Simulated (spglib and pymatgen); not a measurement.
Space group P2₁3 (No. 198); a = b = c = 5.5288 Å, α = β = γ = 90.00°

```
atom  site  symmetry       x       y       z
----  ----  --------  ------  ------  ------
Ni      4a       .3.  0.0062  0.0062  0.0062
P       4a       .3.  0.6111  0.6111  0.6111
S       4a       .3.  0.3889  0.3889  0.3889
```

Question: Expand the sites to the full conventional cell.

Answer: 12 atoms, in fractional coordinates:

```tsv
atom	x	y	z
Ni	0.0062	0.0062	0.0062
Ni	0.4938	0.9938	0.5062
Ni	0.5062	0.4938	0.9938
Ni	0.9938	0.5062	0.4938
P	0.1111	0.8889	0.3889
P	0.3889	0.1111	0.8889
P	0.6111	0.6111	0.6111
P	0.8889	0.3889	0.1111
S	0.1111	0.6111	0.8889
S	0.3889	0.3889	0.3889
S	0.6111	0.8889	0.1111
S	0.8889	0.1111	0.6111
```

Structure: Materials Project mp-505820, relaxed with DFT. Analysis: spglib and pymatgen, 0.01 Å.
